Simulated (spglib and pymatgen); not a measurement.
The cell below is in an arbitrary setting: basis, origin, orientation and order of atoms are not standard.

```yaml
crystal:
  lattice:
    - [0.00000, -9.61432, 12.97841]
    - [2.17444, 4.80716, 6.48920]
    - [-2.17444, -4.80716, 6.48920]
  atoms:
    - { symbol: Ag, position: [0.29445, 0.12367, 0.04245] }
    - { symbol: Ag, position: [0.60361, 0.31451, 0.23329] }
    - { symbol: Ag, position: [0.91277, 0.50535, 0.42413] }
    - { symbol: Ga, position: [0.38393, 0.39184, 0.31062] }
    - { symbol: Ga, position: [0.47270, 0.10419, 0.02297] }
    - { symbol: Ga, position: [0.73452, 0.84237, 0.76115] }
    - { symbol: Ga, position: [0.73452, 0.52483, 0.44361] }
    - { symbol: Ga, position: [0.38393, 0.67654, 0.59532] }
    - { symbol: Ga, position: [0.82329, 0.23718, 0.15596] }
    - { symbol: Ga, position: [0.82329, 0.95248, 0.87126] }
    - { symbol: Ga, position: [0.47270, 0.78665, 0.70543] }
    - { symbol: Y, position: [0.10361, 0.11430, 0.03308] }
    - { symbol: Y, position: [0.10361, 0.51472, 0.43350] }
    - { symbol: Y, position: [0.10361, 0.81451, 0.73329] }
```

Determine the space group and list the independent atoms.

Orthorhombic, point group mmm, Pearson symbol oI28; the primitive cell holds 14 atoms. Sites, in one of the equivalent choices of origin:

Space group Immm (No. 71); a = 4.3489 Å, b = 9.6143 Å, c = 12.9784 Å, α = β = γ = 90.00°

```json
[
 {"atom": "Y", "site": "2a", "symmetry": "mmm", "x": "0.0000", "y": "0.0000", "z": "0.0000"},
 {"atom": "Y", "site": "4i", "symmetry": "mm2", "x": "0.0000", "y": "0.0000", "z": "0.2998"},
 {"atom": "Ga", "site": "8l", "symmetry": "m..", "x": "0.0000", "y": "0.3691", "z": "0.3412"},
 {"atom": "Ga", "site": "8l", "symmetry": "m..", "x": "0.0000", "y": "0.2803", "z": "0.1424"},
 {"atom": "Ag", "site": "4h", "symmetry": "m2m", "x": "0.0000", "y": "0.1908", "z": "0.5000"},
 {"atom": "Ag", "site": "2d", "symmetry": "mmm", "x": "0.0000", "y": "0.5000", "z": "0.0000"}
]
```

Structure: Materials Project mp-1104155, relaxed with DFT. Analysis: spglib and pymatgen, 0.01 Å.
